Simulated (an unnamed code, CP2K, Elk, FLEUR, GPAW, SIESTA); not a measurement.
# Ti (P-1, 2 atoms in the cell) computed with different codes at matched settings

Self-consistent single point, at a second geometry (atoms moved at random). First geometry:

```yaml
crystal:
  lattice:
    - [1.47500, -2.55477, 0.00000]
    - [1.47500, 2.55477, 0.00000]
    - [0.00000, 0.00000, 4.68000]
  atoms:
    - { symbol: Ti, position: [0.33333, 0.66667, 0.25000] }
    - { symbol: Ti, position: [0.66667, 0.33333, 0.75000] }
```

Second geometry:
```
Ti
1.0
    1.47500    -2.55477     0.00000
    1.47500     2.55477     0.00000
    0.00000     0.00000     4.68000
Ti
2
Direct
  0.33577   0.67195   0.25772
  0.66423   0.32805   0.74228
```

Shared settings, as the unnamed code writes them: kpoints.mp_grid.grid = 13 13 7; scf.occupations.method = fermi_dirac; scf.occupations.width = 0.1 eV. Potentials and cutoffs stand in the table.

```tsv
code	model	ΔF from the first geometry (meV/atom)	pressure (GPa)	largest force (eV/Å)	cutoff
Elk	PBE, all-electron FP-LAPW, Elk's shipped species files, default APW+lo basis	4.5	–	–	default
unnamed code	PBE, default PAW files	4.2	-1.16	0.231	default
FLEUR	PBE, all-electron FLAPW (FLEUR), scalar-relativistic valence	4.6	–	–	Kmax 3.9 1/bohr
CP2K	PBE, GPW, DZVP-MOLOPT-SR-GTH basis, GTH-PBE potentials (GTH_POTENTIALS)	4.2	-0.50	0.243	grid 600 Ry
SIESTA	GGA PBE, numerical atomic orbitals DZP, PseudoDojo PBE standard norm-conserving potentials (rewritten from UPF to PSML)	4.2	-3.51	0.234	grid 300 Ry
GPAW	PBE, GPAW PAW datasets PBE (gpaw-data 1.0.1)	4.4	-1.02	0.238	850 eV
```

A dash marks a value that a program does not give, or that is left out as unsure.

On the unnamed code's run: spin polarisation is off.

The spread over the programs that give each value: ΔF from the first geometry within 0.4 meV/atom; pressure within 3.01 GPa; largest force within 0.012 eV/Å.

CP2K and SIESTA use small atom-centred bases, whose incompleteness enters pressures, forces and empty levels differently from a plane-wave cutoff. Elk and FLEUR treat all electrons, but the usual bases taken here (sphere radii, linearisation, local orbitals, empty states) were not tested for convergence, so the values are no reference for the others. The unnamed code's pressure is given at a fixed set of plane waves, as the other plane-wave codes print theirs. In the pressure, SIESTA (by 2.42) lies more than 1 GPa from the median of the plane-wave programs.

The starting cell has typed, rounded lattice constants, without a prior relaxation at this level. For this run, on top of that: atoms moved at random.

Keys are those of the unnamed code.
